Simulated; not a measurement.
# Converging the field response of a PbZrO3 (001), ZrO2 faces film, part 3 of 3

Which settings does the induced dipole of a PbZrO3 (001), ZrO2 faces film need, and which can be cut?

Plane-wave DFT, PBE, built-in PAW (the session's first sound run).

So far, equivalent conductor thickness p/(ε₀AE) (Å): step 2 (single point, setting first choice, PBE) 9.48; step 16 (single point, box 26.3 Å (run 4), PBE) 9.43; step 17 (single point, box 26.3 Å (run 5), PBE) 9.47; step 18 (run, box 26.3 Å (run 8), PBE) 9.48; step 19 (LDA) 9.50.

## 20. Run, box 26.3 Å (run 9)

This step: plane-wave DFT, r2SCAN, built-in PAW.

Contents of input.yaml:

```yaml
crystal:
  lattice:
    - [4.16, 0.0, 0.0]
    - [0.0, 4.16, 0.0]
    - [0.0, 0.0, 26.32]
  atoms:
    - { symbol: Zr, position: [0.5, 0.5, 0.3419452888] }
    - { symbol: O, position: [0.0, 0.5, 0.3419452888] }
    - { symbol: O, position: [0.5, 0.0, 0.3419452888] }
    - { symbol: Pb, position: [0.0, 0.0, 0.4209726444] }
    - { symbol: O, position: [0.5, 0.5, 0.4209726444] }
    - { symbol: Zr, position: [0.5, 0.5, 0.5] }
    - { symbol: O, position: [0.0, 0.5, 0.5] }
    - { symbol: O, position: [0.5, 0.0, 0.5] }
    - { symbol: Pb, position: [0.0, 0.0, 0.5790273556] }
    - { symbol: O, position: [0.5, 0.5, 0.5790273556] }
    - { symbol: Zr, position: [0.5, 0.5, 0.6580547112] }
    - { symbol: O, position: [0.0, 0.5, 0.6580547112] }
    - { symbol: O, position: [0.5, 0.0, 0.6580547112] }
kpoints:
  mp_grid: { grid: [6, 6, 1] }
hamiltonian:
  xc: r2scan
scf:
  occupations: { method: fixed }
  convergence: { dr2_threshold: 1.0e-10 }
efield:
  axis: 3
  dipole_correction: true
  ramp_position: 0.97
  ramp_width: 0.06
  amplitude: 0.1
output:
  write_potential: true
  write_density: true
  volumetric_format: npy
```

Run with:

```bash
> dft run input.yaml --threads 4 --pin off --max-ram 6144MiB --backend cpu --events-out ev --progress --plain --runs-dir out
```

Numbers of over 12 decimals in the logs are rounded to 6 here.

Log:

```text
[...]
Crystal: 13 atoms, lattice volume = 455.483 Å³
Basis set: ecut = 500 eV, 11567 PW (Γ), exchange–correlation on 128×128×768 points (64 copies of the dense FFT grid, shifted against one another)
Bands: 69, of which v1, the nominal top of the filled ones, is band 56 counted from 1 (55 counted from 0)
Symmetry: 8 space group operations
k-points: 10 of 36
[...]
k-point 0: bands = [... 52 lower, 0.4173, 0.4173, 0.5453, 0.5453, 4.0591, 4.5223, 4.5223, 4.6614, ... 9 higher]
  k-point 1: bands = [... 52 lower, 0.0319, 0.2448, 0.3608, 0.3726, 4.3989, 4.5364, 4.7624, 4.9847, ... 9 higher]
  k-point 2: bands = [... 52 lower, 0.0721, 0.1993, 0.2007, 0.2629, 4.4949, 4.5665, 4.9058, 5.0356, ... 9 higher]
  k-point 9: bands = [... 52 lower, 0.2664, 0.5039, 1.1176, 1.2465, 5.4887, 5.4887, 5.9712, 5.9787, ... 9 higher]
[key lines of the parts left out:]
SCF converged after 13 iterations
Free energy (F): -40989.456059 eV
Fermi energy:    1.246456 eV
Dipole field:    D = 0.035372 V/Å  (p = 0.089037 e·Å, saw-weighted, corrected)
```

It took 16 s on 4 threads of Intel Xeon Platinum 8488C (Sapphire Rapids), shared host; peak memory 1.9 GiB; 63 s of CPU time.

The dipole corresponds to a conductor 9.310 Å thick, -1.83 % from the first choice, at 1.9 times its CPU time.

## 21. Run, box 26.3 Å (run 10)

This step: plane-wave DFT, PBE, norm-conserving.

input.yaml: that of step 20 with these lines changed.

```diff
@@ -22,3 +22,4 @@
 hamiltonian:
-  xc: r2scan
+  xc: pbe
+  pseudopotentials: { kind: nc }
 scf:
```

Log:

```text
[...]
Crystal: 13 atoms, lattice volume = 455.483 Å³
Basis set: ecut = 1240 eV, 45059 PW (Γ)
Bands: 69, of which v1, the nominal top of the filled ones, is band 56 counted from 1 (55 counted from 0)
Symmetry: 8 space group operations
k-points: 10 of 36
[...]
k-point 0: bands = [... 52 lower, 0.7782, 0.7782, 0.8943, 0.8943, 3.9019, 4.3539, 4.3539, 4.4816, ... 9 higher]
  k-point 1: bands = [... 52 lower, 0.3711, 0.6022, 0.6852, 0.7182, 4.2359, 4.3677, 4.5797, 4.8275, ... 9 higher]
  k-point 2: bands = [... 52 lower, 0.4376, 0.5201, 0.5536, 0.5882, 4.3523, 4.3973, 4.7410, 4.8784, ... 9 higher]
  k-point 9: bands = [... 52 lower, 0.5958, 0.8305, 1.4436, 1.5604, 5.3471, 5.3471, 5.7356, 5.8086, ... 9 higher]
[key lines of the parts left out:]
SCF converged after 16 iterations
Free energy (F): -12367.109826 eV
Fermi energy:    1.560365 eV
Dipole field:    D = 0.035998 V/Å  (p = 0.090614 e·Å, saw-weighted, corrected)
```

Elapsed: 66 s, on 4 threads; peak memory 3.8 GiB.

The dipole corresponds to a conductor 9.475 Å thick, -0.09 % from the first choice, at 7.7 times its CPU time.

## 22. Single point, box 26.3 Å (run 7)

This step: plane-wave DFT, PBE, JTH PAW.

input.yaml: that of step 21 with these lines changed.

```diff
@@ -23,3 +23,3 @@
   xc: pbe
-  pseudopotentials: { kind: nc }
+  pseudopotentials: { kind: paw, source: jth }
 scf:
```

Log:

```text
[...]
k-point 0: bands = [... 52 lower, 0.6151, 0.6151, 0.7307, 0.7307, 3.7309, 4.1893, 4.1893, 4.3173, ... 9 higher]
  k-point 1: bands = [... 52 lower, 0.2075, 0.4387, 0.5207, 0.5542, 4.0678, 4.2028, 4.4131, 4.6641, ... 9 higher]
  k-point 2: bands = [... 52 lower, 0.2734, 0.3555, 0.3889, 0.4254, 4.1793, 4.2319, 4.5716, 4.7151, ... 9 higher]
  k-point 9: bands = [... 52 lower, 0.4341, 0.6691, 1.2808, 1.3971, 5.1745, 5.1745, 5.5702, 5.6293, ... 9 higher]
[key lines of the parts left out:]
SCF converged after 16 iterations
Free energy (F): -40779.996356 eV
Fermi energy:    1.397059 eV
Dipole field:    D = 0.036028 V/Å  (p = 0.090689 e·Å, saw-weighted, corrected)
```

Run time: 68 s. Hardware: 4 threads; peak memory 4.7 GiB.

The dipole corresponds to a conductor 9.483 Å thick, -0.01 % from the first choice, at 7.9 times its CPU time.

## 23. Side by side

Times are for 4 threads of Intel Xeon Platinum 8488C (Sapphire Rapids), shared host. The runs compared:

| no. | setting | equivalent conductor thickness p/(ε₀AE) (Å) | time | memory (GiB) |
| --- | --- | --- | --- | --- |
| 1 | first choice | 9.484 | 8.8 s | 1.1 |
| 2 | cutoff 250 eV | 9.502 | 3.9 s | 0.72 |
| 3 | cutoff 330 eV | 9.487 | 6.2 s | 0.89 |
| 4 | cutoff 600 eV | 9.484 | 15 s | 1.7 |
| 5 | mesh 1x1 | 10.78 | 1.2 s | 0.53 |
| 6 | mesh 2x2 | 9.608 | 2 s | 0.85 |
| 7 | mesh 3x3 | 9.494 | 3.8 s | 0.79 |
| 8 | mesh 12x12 | 9.484 | 27 s | 1.5 |
| 9 | vacuum 10 Å | 9.475 | 5.8 s | 0.89 |
| 10 | vacuum 14 Å | 9.484 | 7.2 s | 1.0 |
| 11 | vacuum 26 Å | 9.483 | 12 s | 1.4 |
| 12 | field 0.005 V/Å | 9.488 | 8.3 s | 1.1 |
| 13 | field 0.03 V/Å | 9.483 | 8.4 s | 1.1 |
| 14 | field 0.3 V/Å | 9.488 | 8.6 s | 1.1 |
| 15 | SCF threshold 1e-04 eV | 9.432 | 7.3 s | 1.1 |
| 16 | SCF threshold 1e-06 eV | 9.471 | 7.8 s | 1.1 |
| 17 | SCF threshold 1e-08 eV | 9.483 | 7.8 s | 1.1 |
| 18 | LDA, built-in PAW (420 eV) | 9.496 | 8.5 s | 1.1 |
| 19 | r2SCAN, built-in PAW (500 eV) | 9.310 | 16 s | 1.9 |
| 20 | PBE, norm-conserving (1240 eV) | 9.475 | 66 s | 3.8 |
| 21 | PBE, JTH PAW (1800 eV) | 9.483 | 68 s | 4.7 |

## 24. What came out

| Item | Value |
| --- | --- |
| equivalent conductor thickness, first choice | 9.484 Å |
| equivalent conductor thickness, cutoff 600 eV | 9.484 Å |
| equivalent conductor thickness, mesh 1x1 | 10.78 Å |
| equivalent conductor thickness, mesh 2x2 | 9.608 Å |
| equivalent conductor thickness, vacuum 26 Å | 9.483 Å |
| equivalent conductor thickness, LDA, built-in PAW (420 eV) | 9.496 Å |
| equivalent conductor thickness, r2SCAN, built-in PAW (500 eV) | 9.310 Å |

**Reading.** The first choice gives 9.48 Å. Numerical settings off by more than 1 % against it: mesh 1x1 (+13.6 %) and mesh 2x2 (+1.3 %). The cheapest single change that stays within 0.5 % is mesh 3x3, at 41 % of the CPU time. Functionals and files move it by +0.1 % (LDA, built-in PAW (420 eV)), -1.8 % (r2SCAN, built-in PAW (500 eV)), -0.1 % (PBE, norm-conserving (1240 eV)) and under 0.1 % (PBE, JTH PAW (1800 eV)). The film is symmetric and its atoms are held, so the dipole is the electronic response to the field alone. Times of a few seconds on a shared host rank the settings only roughly. In 1 run of the series (vacuum 10 Å) the program warns that electrons reach the sawtooth's ramp, which makes dipole and work function less sure.

[Logs are printed without paths, hosts, clocks, repeated set-up lines and the standing remarks that a program may print on its own settings, such as how far it seeks lower states.]

[Hosts, paths, dates, database ids (printed as entryN), source tags and the programs' standing remarks are cut or masked in the printed files.]

[Maps of the electrostatic potential energy from the program leave out the sawtooth potential of an applied field or a dipole correction, so their vacuum need not be flat; planar profiles and work functions include it.]
